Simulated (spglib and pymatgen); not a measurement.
Sr₂H₆Ru structure problem

Space group Fm-3m (No. 225); a = b = c = 7.600 Å, α = β = γ = 90.00°

| atom | site | symmetry | x | y | z |
|---|---|---|---|---|---|
| Sr | 8c | -43m | 0.2500 | 0.2500 | 0.2500 |
| H | 24e | 4m.m | 0.0000 | 0.0000 | 0.2259 |
| Ru | 4a | m-3m | 0.0000 | 0.0000 | 0.0000 |

Task: Which lines does a powder of this crystal give with Fe Kα radiation (λ = 1.93735 Å)?

Result: Simulated powder pattern, Fe Kα, λ = 1.93735 Å (kinematic, ideal powder, no thermal factors, no anomalous dispersion; the 30 strongest lines at most, above 1 %, up to 2θ = 90°):

| 2θ (°) | I/Imax (%) | hkl |
|---|---|---|
| 25.51 | 36 | (111) |
| 29.54 | 7.6 | (200) |
| 42.26 | 100 | (220) |
| 50.02 | 17 | (311) |
| 52.40 | 3.2 | (222) |
| 61.31 | 18 | (400) |
| 67.50 | 6.8 | (331) |
| 69.50 | 3.3 | (420) |
| 77.28 | 36 | (422) |
| 82.95 | 5.6 | (511)+(333) |

Structure: Materials Project mp-24292, relaxed with DFT. By spglib and pymatgen, symprec 0.01 Å.
